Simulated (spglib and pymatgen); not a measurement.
**Ba$_{3}$P$_{2}$: a form to analyse**

```cif
data_Ba48P32
_chemical_formula_sum 'Ba48 P32'
_space_group_name_H-M_alt 'I-42d'
_space_group_IT_number 122
_space_group_name_Hall 'I -4 2bw'
_cell_length_a 9.89746
_cell_length_b 9.89746
_cell_length_c 29.64802
_cell_angle_alpha 90.000
_cell_angle_beta 90.000
_cell_angle_gamma 90.000
loop_
_atom_site_label
_atom_site_type_symbol
_atom_site_symmetry_multiplicity
_atom_site_Wyckoff_symbol
_atom_site_fract_x
_atom_site_fract_y
_atom_site_fract_z
_atom_site_occupancy
Ba1 Ba 16 e 0.06036 0.68901 0.18526 1
Ba2 Ba 16 e 0.30999 0.06738 0.14014 1
Ba3 Ba 16 e 0.16307 0.08460 0.26888 1
P1 P 8 c 0.00000 0.00000 0.16472 1
P2 P 8 d 0.25000 0.12181 0.37500 1
P3 P 16 e 0.26108 0.13909 0.03822 1
```

Task: Compute the powder pattern for Cu Kα radiation (λ = 1.54184 Å).

Result: Simulated powder pattern, Cu Kα, λ = 1.54184 Å (kinematic, ideal powder, no thermal factors, no anomalous dispersion; the 30 strongest lines at most, above 1 %, up to 2θ = 90°):

```
2θ (°)  d (Å)  I/Imax (%)                hkl
------  -----  ----------  -----------------
22.00   4.040          44              (213)
22.02   4.037          25              (116)
25.45   3.499          14              (220)
25.47   3.497          34              (206)
28.52   3.130         100        (310)+(303)
28.56   3.126          49              (109)
33.89   2.645          37              (323)
33.90   2.644          35              (316)
33.92   2.643          28              (219)
42.88   2.109         9.4              (329)
44.88   2.020          22              (426)
44.91   2.018          15           (2 2 12)
46.80   1.941          31        (433)+(503)
46.83   1.940          17              (419)
46.85   1.939          17           (3 1 12)
46.87   1.938         6.9           (1 0 15)
50.57   1.805         5.2           (2 1 15)
57.39   1.606         7.5              (613)
57.40   1.605         7.5              (536)
57.41   1.605         7.1              (529)
59.03   1.565         5.4              (620)
59.04   1.565         8.1              (606)
60.64   1.527         7.2              (543)
60.67   1.526         7.9           (5 1 12)
60.69   1.526         8.6           (4 1 15)
63.78   1.459         4.4              (633)
65.36   1.428          11           (4 4 12)
69.94   1.345         4.5           (2 1 21)
71.39   1.321         5.8           (4 2 18)
84.24   1.149         4.4  (4 3 21)+(5 0 21)
```

Structure: Materials Project mp-32606, relaxed with DFT. Analysis: spglib and pymatgen, 0.01 Å.
